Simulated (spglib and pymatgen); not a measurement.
## MgS2O7 in P-1

Space group P-1 (No. 2); a = 4.9019 Å, b = 6.9439 Å, c = 8.2145 Å, α = 92.42°, β = 94.78°, γ = 106.17°

```json
[
 {"atom": "Mg", "site": "1c", "symmetry": "-1", "x": "0.0000", "y": "0.5000", "z": "0.0000"},
 {"atom": "Mg", "site": "1f", "symmetry": "-1", "x": "0.5000", "y": "0.0000", "z": "0.5000"},
 {"atom": "S", "site": "2i", "symmetry": "1", "x": "0.4941", "y": "0.3541", "z": "0.2325"},
 {"atom": "S", "site": "2i", "symmetry": "1", "x": "0.1309", "y": "0.2505", "z": "0.6881"},
 {"atom": "O", "site": "2i", "symmetry": "1", "x": "0.2670", "y": "0.4395", "z": "0.1838"},
 {"atom": "O", "site": "2i", "symmetry": "1", "x": "0.6567", "y": "0.3188", "z": "0.1019"},
 {"atom": "O", "site": "2i", "symmetry": "1", "x": "0.4092", "y": "0.1889", "z": "0.3335"},
 {"atom": "O", "site": "2i", "symmetry": "1", "x": "0.2845", "y": "0.4781", "z": "0.6382"},
 {"atom": "O", "site": "2i", "symmetry": "1", "x": "0.1027", "y": "0.8086", "z": "0.4379"},
 {"atom": "O", "site": "2i", "symmetry": "1", "x": "0.3400", "y": "0.1418", "z": "0.6788"},
 {"atom": "O", "site": "2i", "symmetry": "1", "x": "0.0531", "y": "0.2709", "z": "0.8519"}
]
```

**Question.** Generate every atomic position in the conventional cell.

**Answer.** 20 atoms, in fractional coordinates:

```csv
atom,x,y,z
Mg,0.0000,0.5000,0.0000
Mg,0.5000,0.0000,0.5000
S,0.4941,0.3541,0.2325
S,0.5059,0.6459,0.7675
S,0.1309,0.2505,0.6881
S,0.8691,0.7495,0.3119
O,0.2670,0.4395,0.1838
O,0.7330,0.5605,0.8162
O,0.3433,0.6812,0.8981
O,0.6567,0.3188,0.1019
O,0.4092,0.1889,0.3335
O,0.5908,0.8111,0.6665
O,0.2845,0.4781,0.6382
O,0.7155,0.5219,0.3618
O,0.1027,0.8086,0.4379
O,0.8973,0.1914,0.5621
O,0.3400,0.1418,0.6788
O,0.6600,0.8582,0.3212
O,0.0531,0.2709,0.8519
O,0.9469,0.7291,0.1481
```

Structure: Materials Project mp-1020122, relaxed with DFT. Worked out with spglib and pymatgen to 0.01 Å.
